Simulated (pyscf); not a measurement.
Single points on ωB97X-D3(BJ)/def2-SVP structures (PySCF, gas phase). MP2 and CC: frozen core, UHF for open shells. ΔMP2 is the change of the MP2 total energy from the triple- to the quadruple-zeta basis.

Task: HO–SiH₂–Cl + H• → •H₂Si–Cl + H₂O
Surface: doublet. Broken: O–Si. Formed: H–O. Give ΔE‡ and ΔE from CCSD(T)/def2-TZVPP + ΔMP2(QZVPP), relative to the separated reactants.

Result: ΔE‡ = 135.8 kJ/mol, ΔE = +27.6 kJ/mol. Zero-point energy shifts the barrier by +8.5 kJ/mol. It is a substitution at O, with an imaginary mode of 1179i cm⁻¹. At the saddle there is also a short H–Si contact that neither side keeps. This is the saddle that the search found; another between the same sides may lie lower. The angle at the attacked O is 56° (front-side attack). The CCSD(T) − MP2 part came from the unnamed code, without density fitting, on the same reference.
